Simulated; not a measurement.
A user runs the unnamed code on AlN (P6_3/mmc, 4 atoms in the cell) and asks whether the run is sound. The aim is a self-consistent single point with DFT, PBEsol, plane waves, default PAW files made with PBE.

Cell that was meant: a = 3.0986 Å, b = 3.0986 Å, c = 4.3187 Å, α = 90.00°, β = 90.00°, γ = 120.00°.

Part of the input:

Input for the unnamed code:
```yaml
  pseudopotentials: { kind: paw }
scf:
  occupations: { method: fermi_dirac, width: 0.1 }
  convergence: { dr2_threshold: 1.0e-01 eV }
output:
  forces: true
  eigenvalues: true
```

The program printed (abridged):

```
   [... lines left out ...]
PAW frozen core: N, regenerated for the run's functional, and the local potential with it
Initial density: superposition of atomic densities (neutral atoms: chi_scale 0, normalization atom), corrected by the library's trained network
Initial wavefunctions: pseudopotential atomic-orbital guess
Eigensolver: davidson
Functional: x = pbesol(κ = 0.804, μ = 0.12345679012345678), c = pbesol(β = 0.046)
SCF iter   1: F=—  HF=-1808.495840 eV  |F-HF|=—  |Δ(HF+E_count)|=         —  Δρ=1.58e-2  dr2=8.96e-2  ethr=3.10e-3  ⟨swp⟩=5.3  Hψ=2292  notcnv=0
all-band conjugate gradients solve this SCF's bands
preconditioner: auto → none
iter 2 did not close the SCF: its close was put off for the readings that it lacked (scf_convergence_deferred on its scf_iter line)
   [... lines left out ...]
iter 5 did not close the SCF: its close was put off for the readings that it lacked (scf_convergence_deferred on its scf_iter line)
SCF iter   5: F=-1808.469950 eV  HF=-1808.469950 eV  |F-HF|=1.92e-8  |Δ(HF+E_count)|=   7.00e-7  Δρ=1.46e-5  dr2=3.79e-8  ethr=9.97e-9  ⟨swp⟩=2.5  Hψ=586  notcnv=0
SCF iter   6: F=-1808.469950 eV  HF=-1808.469950 eV  |F-HF|=9.48e-11  |Δ(HF+E_count)|=   2.15e-8  Δρ=1.01e-6  dr2=1.40e-10  ethr=2.37e-10  ⟨swp⟩=1.3  Hψ=1208  notcnv=0
SCF 1 converged in 6 iterations: F = -1808.469950 eV  dr2 = 1.40e-10
Free energy (F): -1808.469950 eV
Internal energy: -1808.469946 eV  (E = F + TS)
E sigma→0 (E₀):  -1808.469948 eV
Entropy (-TS):   -0.000004 eV (-0.001 meV/atom)
Fermi energy:    11.866015 eV
--- Forces (eV/Å), atoms counted from 1 ---
  atom   1  Al    -0.00000000     0.00000000    -0.00000000
   [... zero for the other atoms too ...]
--- Stress (GPa, compression-positive) ---
      -49.779225       0.000000       0.000000
        0.000000     -49.779225       0.000000
        0.000000       0.000000      98.401882
  P = ⅓ Tr σ = -0.3855 GPa (-3.855 kbar)
  The stress holds the Pulay correction. Without it, at fixed plane waves, as pw.x and ABINIT print it: P = -0.9371 GPa
```

Question: Is anything amiss in this input, and did it matter?

Answer: The compared values did not move, but the log warns. The input holds a convergence threshold that is too loose, which can do harm: a loop that stops early leaves an energy error of second order in the density error, but errors of first order in forces and stress. The run converged in 6 iterations, and against the sound input the free energy is nearly the same (within 1 meV/atom), the pressure stays at -0.39 GPa and the gap on the mesh stays at 1.658 eV. The full log also holds (shortened here): “iter 2 did not close the SCF: its close was put off for the readings that it lacked (scf_convergence_deferred on its scf_iter line)” and “iter 3 did not close the SCF: its close was put off for the readings that it lacked (scf_convergence_deferred on its scf_iter line)”.

An input that runs soundly differs in these lines (not the only fix; some lines may just follow from the change or write a value another way):
```diff
-  convergence: { dr2_threshold: 1.0e-01 eV }
```

With that input, the run converged in 6 iterations: free energy E − TS (on the zero of these files) -1808.4699 eV; gap on the k-point mesh 1.66 eV; pressure -0.39 GPa (DFT, PBEsol, plane waves, default PAW files made with PBE).

On the sound input: the starting cell was generated: these elements placed on a structure prototype, without a prior relaxation; it need not be a known phase or ordering of this composition. Its lattice was rescaled by a random factor within 2.5 % of one. The unnamed code's pressure includes its estimate of the finite-basis (Pulay) stress. Without the estimate this run gives -0.94 GPa.
